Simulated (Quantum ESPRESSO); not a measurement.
Rb$_{2}$YInI$_{6}$, space group Fm-3m (No. 225):

```
InRb2YI6
1.0
    0.00000     6.36583     6.36583
    6.36583     0.00000     6.36583
    6.36583     6.36583     0.00000
Rb Y In I
2 1 1 6
Direct
  0.75000   0.75000   0.75000
  0.25000   0.25000   0.25000
  0.00000   0.00000   0.00000
  0.50000   0.50000   0.50000
  0.76206   0.23794   0.23794
  0.23794   0.76206   0.76206
  0.23794   0.76206   0.23794
  0.76206   0.23794   0.76206
  0.23794   0.23794   0.76206
  0.76206   0.76206   0.23794
```
The geometry is a computed Materials Project entry, not a measured one. It is Rb2YInI6 in Fm-3m; whether this form has been observed was not checked. Stability against distortions was not tested. The run has no spin polarisation.

```json
[
 {"site": "Rb", "Wyckoff letter": "c", "site symmetry": "-43m"},
 {"site": "Y", "Wyckoff letter": "a", "site symmetry": "m-3m"},
 {"site": "In", "Wyckoff letter": "b", "site symmetry": "m-3m"},
 {"site": "I", "Wyckoff letter": "e", "site symmetry": "4mm"}
]
```

Cores are frozen. I had no test against all-electron runs. Spin–orbit coupling is left out, a limit on I.

Where does symmetry force the field gradient to vanish or to be axial, and what does the PAW reconstruction of the field gradient on a scalar-relativistic PBE ground state (a modified build of Quantum ESPRESSO, JTH datasets) give?


```json
[
 {"site": "Rb", "by symmetry": "vanishes (cubic site)", "Vzz (a.u.)": "0", "η_Q": "–"},
 {"site": "Y", "by symmetry": "vanishes (cubic site)", "Vzz (a.u.)": "0", "η_Q": "–"},
 {"site": "In", "by symmetry": "vanishes (cubic site)", "Vzz (a.u.)": "0", "η_Q": "–"},
 {"site": "I", "by symmetry": "axial, η = 0 (an axis of order 3 or more)", "Vzz (a.u.)": "2.031", "η_Q": "0.00"}
]
```
